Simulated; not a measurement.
# HfO2: a form to analyse

```
HfO2
1.0
    1.63097     0.94164     4.69552
   -1.63097     0.94164     4.69552
    0.00000    -1.88329     4.69552
Hf O
1 2
Cartesian
  1.63097   0.94164   4.69552
  0.00000   0.00000   3.73337
  0.00000   0.00000  10.35320
```

Give the reciprocal lattice vectors (with 2π) and the volume of the Brillouin zone.

rows in 1/Å:
```
 1.9262   1.1121   0.4460
-1.9262   1.1121   0.4460
 0.0000  -2.2242   0.4460
```

Zone volume 5.733 Å⁻³.

Reduce the Γ-centred 12×12×12 Monkhorst–Pack mesh by symmetry and time reversal: how many points are left?

189 of 1728.

The structure was relaxed: PBE, not spin-polarised, no dispersion term. This is a model phase: the elements were set into a structure type, and it need not exist. Worked out with spglib and pymatgen to 0.01 Å.
